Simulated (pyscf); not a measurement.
H₃Ge–S–GeH₃ + hydrogen bromide (HBr) → H₃Ge–Br + HS–GeH₃ (four-centre exchange; singlet surface; Ge–S, Br–H broken, Br–Ge, H–S formed). Single points on ωB97X-D3(BJ)/def2-SVP structures (PySCF, gas phase). Rate constants from transition-state theory, ωB97M-D3(BJ)/def2-TZVP energies (ideal gas, 1 atm, RRHO with modes under 100 cm⁻¹ raised to 100, one conformer, R ln 2 for chiral ones without a mode under 150 cm⁻¹; no tunnelling), k in cm³ molecule⁻¹ s⁻¹.

```tsv
T (K)	1000/T	log10 k
298	3.354	-30.05
600	1.667	?
900	1.111	-18.62
1200	0.833	-17.05
```

Q: Fit an Arrhenius line to the three values, give the activation energy, and predict k at 600 K.

A: Least squares gives log10 k = -12.84 − 5.13 × 1000/T, so Ea = 5.13 × ln 10 × 1.987 = 23.5 kcal/mol, against an electronic barrier of 20.6. At 600 K the line gives -21.39; the computed value is -21.57 (ΔG‡ = 42.8 kcal/mol), a factor 1.5 under the line, since the plot is curved. On the reactant side the descent ends in a complex, 5.4 kcal/mol under the separated species and 23.1 kcal/mol under the saddle at ωB97X-D3(BJ)/def2-TZVP. On the product side the descent ends in a complex (not fully relaxed), 5.3 kcal/mol under the separated species and 29.9 kcal/mol under the saddle at ωB97X-D3(BJ)/def2-TZVP. At ωB97X-D3(BJ)/def2-TZVP the barrier from the zero used here is 17.7 kcal/mol. One saddle was located; it need not be the lowest between these sides. Elements up to Kr have no core potential and no relativistic terms here.
